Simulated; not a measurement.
**Sc on Ta(100): change of the work function**

Wanted: Δφ(θ) for Sc/Ta(100), starting from the hollow site.

Method: plane-wave DFT, PBEsol, built-in PAW.

### Step 1. The structure

The cell holds 5 atoms: 5 Ta. Cell: a = 3.310 Å, b = 3.310 Å, c = 24.620 Å, α = 90.0°, β = 90.0°, γ = 90.0°. Vacuum lies along c.

### Step 2. The clean slab

The bare slab comes first, as the zero from which every change is counted. The two lowest layers are held at bulk places and the upper ones relax. The dipole correction removes the false field that a one-sided slab makes across the periodic vacuum, so each face gets a flat vacuum level of its own.

input.yaml reads:

```yaml
crystal:
  lattice:
    - [3.31, 0.0, 0.0]
    - [0.0, 3.31, 0.0]
    - [0.0, 0.0, 24.62]
  atoms:
    - { symbol: Ta, position: [0.0, 0.0, 0.3655564582] }
    - { symbol: Ta, position: [0.5, 0.5, 0.4327782291] }
    - { symbol: Ta, position: [0.0, 0.0, 0.5] }
    - { symbol: Ta, position: [0.5, 0.5, 0.5672217709] }
    - { symbol: Ta, position: [0.0, 0.0, 0.6344435418] }
kpoints:
  mp_grid: { grid: [9, 9, 1] }
hamiltonian:
  xc: pbesol
scf:
  occupations: { method: fermi_dirac, width: 0.1 }
  convergence: { dr2_threshold: 1.0e-08 }
efield:
  axis: 3
  dipole_correction: true
  ramp_position: 0.97
  ramp_width: 0.06
relax:
  f_tol: 0.02
  max_steps: 60
  constraints: [{ sites: [0, 1] }]
output:
  write_potential: true
  write_density: true
  volumetric_format: npy
```

On the command line:

```bash
> dft run input.yaml --threads 4 --pin off --max-ram 12288MiB --backend cpu --events-out ev --progress --plain --runs-dir out
```

Numbers of over 12 decimals in the logs are rounded to 6 here.

What it wrote:

```text
Engine: dft, aarch64-unknown-linux-gnu
Pseudopotentials: kind: paw
Pseudopotential: Ta, paw, valence charge 13, recommended cutoff 420 eV (normal), Ta.paw
Functional definition: PBEsol
  exchange = pbesol_x
  correlation = pbesol_c
Crystal: 5 atoms, lattice volume = 269.739 Å³
Basis set: ecut = 420 eV, 5323 PW (Γ), exchange–correlation on 48×48×360 points (8 copies of the dense FFT grid, shifted against one another)
Bands: 39, of which v1, the nominal top of the filled ones, is band 33 counted from 1 (32 counted from 0)
Symmetry: 8 space group operations
k-points: 15 of 81
Non-local potential: Ta, projectors of the file, l = 0: 3, l = 1: 2, l = 2: 2, l = 3: 1
PAW form: soft (Blöchl's): semilocal exchange-correlation on the pseudo side does not see the compensation charge
PAW frozen core: Ta, regenerated for the run's functional, and the local potential with it (the file was generated under x = pbe(κ = 0.804, μ = 0.219515), c = pbe(β = 0.066725))
PAW one-centre angular grid: Ta, 590 points (default); XC on 64 Gauss nodes
Initial density: superposition of atomic densities (neutral atoms: chi_scale 0, normalization atom), corrected by the library's trained network
Initial wavefunctions: pseudopotential atomic-orbital guess
Functional: x = pbesol(κ = 0.804, μ = 0.123457), c = pbesol(β = 0.046)
SCF iter   1: F=—  HF=-49028.395183 eV  |F-HF|=—  |Δ(HF+E_count)|=         —  Δρ=8.01e-3  dr2=2.55e0  ethr=1.77e-3  p=-0.000 e·Å  D=-5.18e-14 V/Å  ΔV_dip=0.00 eV  dr2_dipole=1.10e-7  V_vac-E_F(+/−)=4.22/4.22 eV  ⟨swp⟩=8.3  Hψ=2790  notcnv=0
efield: sawtooth ramp at fractional position 0.9700 (set: `efield.ramp_position`, or a place that a band, a saddle search or an elastic batch's reference lends), width 0.0600; the density the first Hamiltonian is built on has a dipole p = -0.000 e·Å; the dipole correction subtracts the counter field D = -5.18e-14 V/Å, which shifts the + side's vacuum level by +0.00 eV against the − side's; the planar-averaged density in the ramp window peaks in size at 2.5e-5 e/Å³
preconditioner: auto → LDOS  [metal: Δε(μ)=0.035 eV  Ē_g=3.338 eV  σ=0.100 eV  W_gap=0.09  n_scr=44 (ndim 8)  ℏωp=11.3 eV  f_vac=0.563  D(μ)=5.06/eV (n_scr^D=14)  β→1.0]
SCF iter   2: F=—  HF=-49028.316482 eV  |F-HF|=—  |Δ(HF+E_count)|=   7.87e-2  Δρ=4.56e-3  dr2=7.68e-1  ethr=1.77e-3  p=-0.000 e·Å  D=-1.67e-5 V/Å  ΔV_dip=0.00 eV  dr2_dipole=2.19e-8  V_vac-E_F(+/−)=3.95/3.95 eV  ⟨swp⟩=3.2  Hψ=863  notcnv=0
SCF iter   3: F=—  HF=-49028.290841 eV  |F-HF|=—  |Δ(HF+E_count)|=   2.56e-2  Δρ=6.31e-4  dr2=3.22e-3  ethr=1.18e-3  p=-0.000 e·Å  D=-6.17e-6 V/Å  ΔV_dip=0.00 eV  dr2_dipole=3.04e-9  V_vac-E_F(+/−)=4.03/4.03 eV  ⟨swp⟩=1.8  Hψ=640  notcnv=0
SCF iter   4: F=—  HF=-49028.291981 eV  |F-HF|=—  |Δ(HF+E_count)|=   1.14e-3  Δρ=2.48e-4  dr2=5.19e-4  ethr=4.96e-6  p=-0.000 e·Å  D=-6.43e-7 V/Å  ΔV_dip=0.00 eV  dr2_dipole=1.51e-10  V_vac-E_F(+/−)=4.03/4.03 eV  ⟨swp⟩=2.7  Hψ=844  notcnv=0
SCF iter   5: F=—  HF=-49028.292009 eV  |F-HF|=—  |Δ(HF+E_count)|=   2.78e-5  Δρ=6.81e-5  dr2=3.87e-5  ethr=7.98e-7  p=0.000 e·Å  D=9.98e-8 V/Å  ΔV_dip=-0.00 eV  dr2_dipole=3.35e-12  V_vac-E_F(+/−)=4.03/4.03 eV  ⟨swp⟩=2.0  Hψ=785  notcnv=0
SCF iter   6: F=—  HF=-49028.292008 eV  |F-HF|=—  |Δ(HF+E_count)|=   3.74e-7  Δρ=1.76e-5  dr2=8.69e-6  ethr=5.96e-8  p=0.000 e·Å  D=1.58e-7 V/Å  ΔV_dip=-0.00 eV  dr2_dipole=5.34e-12  V_vac-E_F(+/−)=4.03/4.03 eV  ⟨swp⟩=2.1  Hψ=799  notcnv=0
SCF iter   7: F=—  HF=-49028.292078 eV  |F-HF|=—  |Δ(HF+E_count)|=   6.99e-5  Δρ=5.62e-6  dr2=3.22e-7  ethr=1.34e-8  p=0.000 e·Å  D=9.92e-8 V/Å  ΔV_dip=-0.00 eV  dr2_dipole=3.20e-13  V_vac-E_F(+/−)=4.03/4.03 eV  ⟨swp⟩=2.4  Hψ=866  notcnv=0
SCF iter   8: F=—  HF=-49028.292078 eV  |F-HF|=—  |Δ(HF+E_count)|=   5.33e-8  Δρ=1.73e-6  dr2=2.97e-8  ethr=4.96e-10  p=0.000 e·Å  D=3.55e-8 V/Å  ΔV_dip=-0.00 eV  dr2_dipole=1.64e-17  V_vac-E_F(+/−)=4.03/4.03 eV  ⟨swp⟩=2.5  Hψ=1105  notcnv=0
SCF iter   9: F=-49028.292078 eV  HF=-49028.292078 eV  |F-HF|=2.76e-10  |Δ(HF+E_count)|=   1.77e-8  Δρ=7.07e-7  dr2=1.91e-9  ethr=1.54e-11  p=0.000 e·Å  D=5.42e-9 V/Å  ΔV_dip=-0.00 eV  dr2_dipole=3.05e-16  V_vac-E_F(+/−)=4.03/4.03 eV  ⟨swp⟩=11.1  Hψ=4345  notcnv=0
SCF 1 converged in 9 iterations: F = -49028.292078 eV  dr2 = 1.91e-9
  greatest PAW one-centre occupation: 1.000 electrons in one spin orbital (limit 2), on the Ta atom at site 3 (counted from 0), in its partial waves of l = 0
relax step   1: F+E_penalty+E_count = -49028.29207838 eV  Δ(F+E_penalty+E_count) = +0.000e0 eV  max|allowed force component| = 1.741e0 eV/Å  Δτ_max = 0.0000 Å  (9 SCF iters, accepted)
Initial density: handed on by an earlier stage of this run
Initial wavefunctions: those handed on with the density
SCF iter   1: F=—  HF=-49028.701409 eV  |F-HF|=—  |Δ(HF+E_count)|=         —  Δρ=1.26e-2  dr2=2.70e0  ethr=3.10e-3  p=0.000 e·Å  D=1.22e-7 V/Å  ΔV_dip=-0.00 eV  dr2_dipole=3.44e-1  V_vac-E_F(+/−)=4.13/4.13 eV  ⟨swp⟩=5.7  Hψ=1580  notcnv=0
efield: sawtooth ramp at fractional position 0.9700 (set: `efield.ramp_position`, or a place that a band, a saddle search or an elastic batch's reference lends), width 0.0600; the density the first Hamiltonian is built on has a dipole p = 0.000 e·Å; the dipole correction subtracts the counter field D = 1.22e-7 V/Å, which shifts the + side's vacuum level by -0.00 eV against the − side's; the planar-averaged density in the ramp window peaks in size at 2.0e-6 e/Å³
preconditioner: auto → LDOS  [metal: Δε(μ)=0.046 eV  Ē_g=3.404 eV  σ=0.100 eV  W_gap=0.11  n_scr=44 (ndim 8)  ℏωp=11.3 eV  f_vac=0.572  D(μ)=4.78/eV (n_scr^D=14)  β→1.0]
SCF iter   2: F=—  HF=-49028.536382 eV  |F-HF|=—  |Δ(HF+E_count)|=   1.65e-1  Δρ=5.95e-3  dr2=4.55e-1  ethr=3.10e-3  p=0.023 e·Å  D=1.57e-2 V/Å  ΔV_dip=-0.39 eV  dr2_dipole=1.25e-1  V_vac-E_F(+/−)=3.71/4.10 eV  ⟨swp⟩=3.0  Hψ=940  notcnv=0
SCF iter   3: F=—  HF=-49028.502366 eV  |F-HF|=—  |Δ(HF+E_count)|=   3.40e-2  Δρ=1.87e-3  dr2=4.63e-2  ethr=6.99e-4  p=0.012 e·Å  D=7.87e-3 V/Å  ΔV_dip=-0.19 eV  dr2_dipole=1.60e-3  V_vac-E_F(+/−)=3.87/4.06 eV  ⟨swp⟩=3.0  Hψ=888  notcnv=0
SCF iter   4: F=—  HF=-49028.496803 eV  |F-HF|=—  |Δ(HF+E_count)|=   5.56e-3  Δρ=3.53e-4  dr2=1.34e-3  ethr=7.13e-5  p=0.014 e·Å  D=9.33e-3 V/Å  ΔV_dip=-0.23 eV  dr2_dipole=1.08e-4  V_vac-E_F(+/−)=3.82/4.05 eV  ⟨swp⟩=2.5  Hψ=854  notcnv=0
SCF iter   5: F=—  HF=-49028.496538 eV  |F-HF|=—  |Δ(HF+E_count)|=   2.65e-4  Δρ=8.24e-5  dr2=4.60e-5  ethr=2.06e-6  p=0.015 e·Å  D=9.84e-3 V/Å  ΔV_dip=-0.24 eV  dr2_dipole=1.89e-5  V_vac-E_F(+/−)=3.80/4.05 eV  ⟨swp⟩=2.3  Hψ=933  notcnv=0
[...]
SCF iter   5: F=—  HF=-49028.542508 eV  |F-HF|=—  |Δ(HF+E_count)|=   8.20e-4  Δρ=2.63e-4  dr2=2.10e-3  ethr=2.27e-5  p=0.016 e·Å  D=1.10e-2 V/Å  ΔV_dip=-0.27 eV  dr2_dipole=2.83e-4  V_vac-E_F(+/−)=3.77/4.04 eV  ⟨swp⟩=1.4  Hψ=592  notcnv=0
SCF iter   6: F=—  HF=-49028.542517 eV  |F-HF|=—  |Δ(HF+E_count)|=   8.47e-6  Δρ=6.74e-5  dr2=5.59e-5  ethr=3.23e-6  p=0.015 e·Å  D=9.91e-3 V/Å  ΔV_dip=-0.24 eV  dr2_dipole=2.16e-6  V_vac-E_F(+/−)=3.80/4.04 eV  ⟨swp⟩=1.9  Hψ=706  notcnv=0
SCF iter   7: F=—  HF=-49028.542524 eV  |F-HF|=—  |Δ(HF+E_count)|=   7.08e-6  Δρ=2.42e-5  dr2=1.01e-5  ethr=8.60e-8  p=0.014 e·Å  D=9.49e-3 V/Å  ΔV_dip=-0.23 eV  dr2_dipole=3.28e-7  V_vac-E_F(+/−)=3.81/4.04 eV  ⟨swp⟩=2.4  Hψ=845  notcnv=0
SCF iter   8: F=—  HF=-49028.542509 eV  |F-HF|=—  |Δ(HF+E_count)|=   1.46e-5  Δρ=8.77e-6  dr2=1.05e-6  ethr=1.56e-8  p=0.014 e·Å  D=9.38e-3 V/Å  ΔV_dip=-0.23 eV  dr2_dipole=5.38e-8  V_vac-E_F(+/−)=3.81/4.04 eV  ⟨swp⟩=2.0  Hψ=730  notcnv=0
SCF iter   9: F=—  HF=-49028.542589 eV  |F-HF|=—  |Δ(HF+E_count)|=   8.00e-5  Δρ=1.69e-6  dr2=2.72e-8  ethr=1.61e-9  p=0.014 e·Å  D=9.34e-3 V/Å  ΔV_dip=-0.23 eV  dr2_dipole=1.06e-9  V_vac-E_F(+/−)=3.81/4.04 eV  ⟨swp⟩=2.1  Hψ=765  notcnv=0
SCF iter  10: F=-49028.542589 eV  HF=-49028.542589 eV  |F-HF|=3.61e-9  |Δ(HF+E_count)|=   1.56e-8  Δρ=7.64e-7  dr2=5.80e-9  ethr=1.54e-11  p=0.014 e·Å  D=9.34e-3 V/Å  ΔV_dip=-0.23 eV  dr2_dipole=9.59e-10  V_vac-E_F(+/−)=3.81/4.04 eV  ⟨swp⟩=11.3  Hψ=4565  notcnv=0
SCF 3 converged in 10 iterations: F = -49028.542589 eV  dr2 = 5.80e-9
relax step   3: F+E_penalty+E_count = -49028.54258917 eV  Δ(F+E_penalty+E_count) = -4.598e-2 eV  max|allowed force component| = 3.044e-1 eV/Å  Δτ_max = 0.1973 Å  (10 SCF iters, accepted)
[...]
relax step   4: F+E_penalty+E_count = -49028.55377433 eV  Δ(F+E_penalty+E_count) = -1.119e-2 eV  max|allowed force component| = 6.872e-2 eV/Å  Δτ_max = 0.0687 Å  (8 SCF iters, accepted)
SCF iter   1: F=—  HF=-49028.554074 eV  |F-HF|=—  |Δ(HF+E_count)|=         —  Δρ=4.00e-4  dr2=1.63e-3  ethr=8.81e-5  p=0.013 e·Å  D=9.02e-3 V/Å  ΔV_dip=-0.22 eV  dr2_dipole=1.05e-6  V_vac-E_F(+/−)=3.82/4.04 eV  ⟨swp⟩=1.7  Hψ=858  notcnv=0
efield: sawtooth ramp at fractional position 0.9700 (set: `efield.ramp_position`, or a place that a band, a saddle search or an elastic batch's reference lends), width 0.0600; the density the first Hamiltonian is built on has a dipole p = 0.013 e·Å; the dipole correction subtracts the counter field D = 9.02e-3 V/Å, which shifts the + side's vacuum level by -0.22 eV against the − side's; the planar-averaged density in the ramp window peaks in size at 1.6e-6 e/Å³
preconditioner: auto → LDOS  [metal: Δε(μ)=0.027 eV  Ē_g=3.402 eV  σ=0.100 eV  W_gap=0.07  n_scr=44 (ndim 8)  ℏωp=11.3 eV  f_vac=0.576  D(μ)=4.70/eV (n_scr^D=12)  β→1.0]
SCF iter   2: F=—  HF=-49028.554018 eV  |F-HF|=—  |Δ(HF+E_count)|=   5.54e-5  Δρ=2.28e-4  dr2=9.34e-4  ethr=2.51e-6  p=0.014 e·Å  D=9.50e-3 V/Å  ΔV_dip=-0.23 eV  dr2_dipole=1.31e-4  V_vac-E_F(+/−)=3.80/4.04 eV  ⟨swp⟩=2.0  Hψ=874  notcnv=0
SCF iter   3: F=—  HF=-49028.553967 eV  |F-HF|=—  |Δ(HF+E_count)|=   5.12e-5  Δρ=4.79e-5  dr2=3.08e-5  ethr=1.44e-6  p=0.014 e·Å  D=9.21e-3 V/Å  ΔV_dip=-0.23 eV  dr2_dipole=3.90e-7  V_vac-E_F(+/−)=3.81/4.04 eV  ⟨swp⟩=2.0  Hψ=727  notcnv=0
SCF iter   4: F=—  HF=-49028.553969 eV  |F-HF|=—  |Δ(HF+E_count)|=   2.14e-6  Δρ=1.40e-5  dr2=2.40e-6  ethr=4.74e-8  p=0.014 e·Å  D=9.23e-3 V/Å  ΔV_dip=-0.23 eV  dr2_dipole=4.77e-7  V_vac-E_F(+/−)=3.81/4.04 eV  ⟨swp⟩=3.1  Hψ=912  notcnv=0
SCF iter   5: F=—  HF=-49028.554036 eV  |F-HF|=—  |Δ(HF+E_count)|=   6.72e-5  Δρ=3.89e-6  dr2=2.01e-7  ethr=3.69e-9  p=0.014 e·Å  D=9.23e-3 V/Å  ΔV_dip=-0.23 eV  dr2_dipole=2.99e-8  V_vac-E_F(+/−)=3.81/4.04 eV  ⟨swp⟩=2.1  Hψ=869  notcnv=0
SCF iter   6: F=—  HF=-49028.554036 eV  |F-HF|=—  |Δ(HF+E_count)|=   3.80e-8  Δρ=1.25e-6  dr2=1.64e-8  ethr=3.10e-10  p=0.014 e·Å  D=9.22e-3 V/Å  ΔV_dip=-0.23 eV  dr2_dipole=3.35e-9  V_vac-E_F(+/−)=3.81/4.04 eV  ⟨swp⟩=2.0  Hψ=925  notcnv=0
SCF iter   7: F=-49028.554036 eV  HF=-49028.554036 eV  |F-HF|=1.19e-9  |Δ(HF+E_count)|=   7.88e-9  Δρ=2.80e-7  dr2=6.77e-10  ethr=1.54e-11  p=0.014 e·Å  D=9.22e-3 V/Å  ΔV_dip=-0.23 eV  dr2_dipole=7.88e-11  V_vac-E_F(+/−)=3.81/4.04 eV  ⟨swp⟩=10.7  Hψ=4236  notcnv=0
SCF 5 converged in 7 iterations: F = -49028.554036 eV  dr2 = 6.77e-10
relax step   5: F+E_penalty+E_count = -49028.55403648 eV  Δ(F+E_penalty+E_count) = -2.622e-4 eV  max|allowed force component| = 4.456e-3 eV/Å  Δτ_max = 0.0084 Å  (7 SCF iters, accepted)
NSCF: frozen V_eff on 15 k-points
the band table was solved once a step of the walk had ended and its energy, with any forces and stress, was formed, with the checks that follow a solve (2706 applications of the Hamiltonian). They found nothing against the state; the energy, forces and stress were not computed again (output.eigenvalues in the input reference)
WARN: The output density's exchange-correlation potential varies sharply where the density is thin. Do not read a vacuum level from v_tot or v_xc, or from such a field of the output density. On a cell that repeats whose density bears no net charge and no dipole along the vacuum's axis use v_es (v_loc + v_h of the components); under efield.dipole_correction with no amplitude use v_es + v_field, which holds any externa [...]
SCF converged after 7 iterations
Free energy (F): -49028.554036 eV
Harris-Foulkes:  -49028.554036 eV  (|F-HF|=1.19e-9)
Internal energy: -49028.396380 eV  (E = F + TS)
E sigma→0 (E₀):  -49028.475208 eV
Entropy (-TS):   -0.157656 eV (-31.531 meV/atom)
Fermi energy:    3.789892 eV
Dipole field:    D = 0.009212 V/Å  (p = 0.013732 e·Å, saw-weighted, corrected)
Work function:   Φ+ = 3.8119 eV   Φ− = 4.0387 eV
Levels:          The Fermi level and band energies are counted from a zero that moves with the ramp; work functions are not
--- Per-component energies (eV) ---
  E_band       = -1502.544113
  E_kinetic    = 1822.304052
  E_local      = -68592.817173  (includes V_loc(G=0)·N_el)
  E_nonlocal   = 88.229652
  E_hartree    = 33382.662546
  E_xc         = -1079.010745
  E_vxc        = -1011.303742  (∫ρ·V_xc dr)
  E_paw        = -41361.869979  (= ΣΔE_a)
  E_vpaw       = -574.331117  (= ΣTr[D̂ρ^β])
  E_aug_tail   = 0.000705  (compensation charges beyond the density's cutoff)
  E_efield     = 0.000063  (sawtooth field / dipole correction)
  E_vefield    = 0.043832  (∫n·V_field dr)
  E_ewald      = 26711.036267
  E_core_change = 1.068232  (= ΣΔE_core)
  E_smearing   = -0.157656  (= −TS)
  E_closure    = 0.000000  (closes the sum)
  Σ components = -49028.554036   (vs F -49028.554036, Δ=0.00e0)
--- Forces (eV/Å), atoms counted from 1 ---
  atom   1  Ta     0.00000000     0.00000000     1.74928313
  atom   2  Ta     0.00000000     0.00000000    -1.74866396
  atom   3  Ta     0.00000000     0.00000000    -0.00127891
  atom   4  Ta    -0.00000000     0.00000000     0.00445597
  atom   5  Ta     0.00000000     0.00000000    -0.00378331
  max |Σ_I F_I| component: 1.29e-5 eV/Å
--- Band table (eV; the first three rows and the last of 15) ---
  k-point 0: bands = [... 29 lower, 3.8663, 4.1447, 4.2456, 4.2456, 4.4901, 4.4901, 4.8651, 4.8651, ... 2 higher]
  k-point 1: bands = [... 29 lower, 3.6119, 3.7706, 3.8814, 4.1581, 4.3913, 4.5019, 4.6165, 4.9208, ... 2 higher]
  k-point 2: bands = [... 29 lower, 3.1364, 3.2170, 3.5687, 3.9037, 4.2610, 4.2942, 4.8854, 5.3233, ... 2 higher]
  k-point 14: bands = [... 29 lower, 2.6676, 2.6918, 3.4029, 3.5694, 5.3951, 5.5232, 5.7548, 5.7564, ... 2 higher]
--- Relaxed structure (5 steps of the walk, 5 accepted, 0 SCFs on fresh bases) ---
  F+E_penalty+E_count = -49028.55403648 eV   max|allowed force component| = 4.456e-3 eV/Å
  atoms:
    - { symbol: Ta, position: [0.0, 0.0, 0.3655564582] }
    - { symbol: Ta, position: [0.5, 0.5, 0.4327782291] }
    - { symbol: Ta, position: [0, 0.0, 0.498570] }
    - { symbol: Ta, position: [0.5, 0.5, 0.565861] }
    - { symbol: Ta, position: [0, 0.0, 0.622411] }
```

Run time: 15 s. Hardware: 4 threads of Arm Neoverse V2, shared host; peak memory 0.77 GiB; 57 s of CPU time.

Relaxation path:

| step | energy less that of the first step (eV) | largest force component (eV/Å) |
| --- | --- | --- |
| 1 | 0.0000 | 1.7408 |
| 2 | -0.2045 | 1.0018 |
| 3 | -0.2505 | 0.3044 |
| 4 | -0.2617 | 0.0687 |
| 5 | -0.2620 | 0.0045 |

Forces are held to the 8 operations that the run works with; a distortion that breaks them can't arise in this run.

The atoms that moved most (Å):

| atom | dx | dy | dz | length |
| --- | --- | --- | --- | --- |
| Ta5 | 0.000 | 0.000 | -0.296 | 0.296 |
| Ta3 | 0.000 | 0.000 | -0.035 | 0.035 |
| Ta4 | 0.000 | 0.000 | -0.034 | 0.034 |

Numbers from this step:

```yaml
energy_at_zero_smearing: -49028.4752 eV
work_function_upper_face: 3.812 eV
work_function_lower_face: 4.039 eV
dipole_along_the_normal: 0.01373 e·Å
step_between_the_vacuum_levels: -0.2268 eV
```

Running mean over 1.655 Å of the planar mean; the ramp of the sawtooth is left out. Electron's electrostatic potential energy less the Fermi level against z:

| z (Å) | electron's electrostatic potential energy less the Fermi level (eV) |
| --- | --- |
| 3.5 | 4.04 |
| 4.0 | 4.04 |
| 4.5 | 4.03 |
| 5.0 | 4.03 |
| 5.5 | 4.00 |
| 6.0 | 3.92 |
| 6.5 | 3.70 |
| 7.0 | 3.09 |
| 7.5 | 1.35 |
| 8.0 | -2.50 |
| 8.5 | -7.15 |
| 9.0 | -9.69 |
| 9.5 | -10.2 |
| 10.0 | -10.1 |
| 10.5 | -10.0 |
| 11.0 | -10.2 |
| 11.5 | -10.4 |
| 12.0 | -10.3 |
| 12.5 | -10.1 |
| 13.0 | -10.0 |
| 13.5 | -10.2 |
| 14.0 | -11.1 |
| 14.5 | -12.4 |
| 15.0 | -11.9 |
| 15.5 | -9.60 |
| 16.0 | -5.59 |
| 16.5 | -0.852 |
| 17.0 | 2.10 |
| 17.5 | 3.23 |
| 18.0 | 3.61 |
| 18.5 | 3.74 |
| 19.0 | 3.79 |
| 19.5 | 3.80 |
| 20.0 | 3.81 |
| 20.5 | 3.81 |
| 21.0 | 3.81 |
| 21.5 | 3.81 |

The relaxation took 5 steps and lowered the energy by 0.26 eV; the largest force on the free atoms ends at 0.0045 eV/Å.

The work function of the upper face is 3.81 eV.

(Part 1 of 6 ends here.)

[Logs are printed without paths, hosts, clocks, repeated set-up lines and the standing remarks that a program may print on its own settings, such as how far it seeks lower states.]

[Hosts, paths, dates, database ids (printed as entryN), source tags and the programs' standing remarks are cut or masked in the printed files.]

[Maps of the electrostatic potential energy from the program leave out the sawtooth potential of an applied field or a dipole correction, so their vacuum need not be flat; planar profiles and work functions include it.]
